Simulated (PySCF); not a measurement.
Gas-phase reaction: 2 Ge₃H₈ + 3 Cl₂ + H₂ ⇌ 6 GeH₃Cl

Computed with PySCF and rigid-rotor harmonic-oscillator thermochemistry at 1 bar. † marks an energy on the PBE0/def2-TZVP geometry and frequencies; other levels use their own. 6-31G* has spherical d functions here. All species are closed-shell singlets. B3LYP is the form with VWN-RPA correlation. Ge: all electrons, no relativistic terms.

| level | ΔH°(298 K), kJ |
|---|---|
| B3LYP/6-31G* | -826 |
| HF/6-31G* | … |
| PBE/def2-TZVP† | -740 |
| PBE0/def2-TZVP | -796 |
| r2SCAN/def2-TZVP† | … |

Problem. Complete the blanks.

Solution. 
- HF/6-31G*, ΔH°(298 K), kJ: -983
- r2SCAN/def2-TZVP†, ΔH°(298 K), kJ: -811
